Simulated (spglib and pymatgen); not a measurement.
A powder of In₅Bi₃ is tetragonal.

Simulated powder pattern, Cu Kα, λ = 1.54184 Å (kinematic, ideal powder, no thermal factors, no anomalous dispersion; the 18 strongest lines at most, above 1 %, up to 2θ = 90°):

```tsv
2θ (°)	I/Imax (%)
24.53	6.9
26.46	9.7
30.00	9.2
30.49	8.2
30.98	100
33.64	59
40.16	8.5
43.05	7.5
43.30	16
43.67	7.6
48.31	9.1
48.97	8.8
53.36	7.6
60.24	12
62.43	11
62.91	20
67.30	11
88.35	7.6
```

Question: Assign Miller indices and find the cell.

Answer: Centring I, a = b = 8.425 Å, c = 13.473 Å, α = β = γ = 90.00°. Lines: 24.53° (211), 26.46° (004), 30.00° (220), 30.49° (114), 30.98° (213), 33.64° (310), 40.16° (006), 43.05° (116), 43.30° (314), 43.67° (323), 48.31° (420), 48.97° (413), 53.36° (316), 60.24° (406), 62.43° (336), 62.91° (523), 67.30° (219), 88.35° (730). The structure behind the pattern has space group I4/mcm (No. 140); the lines alone need not fix it.

Coordinates from mp-23180 of the Materials Project (computed, not measured). (spglib and pymatgen; tolerance 0.01 Å.)
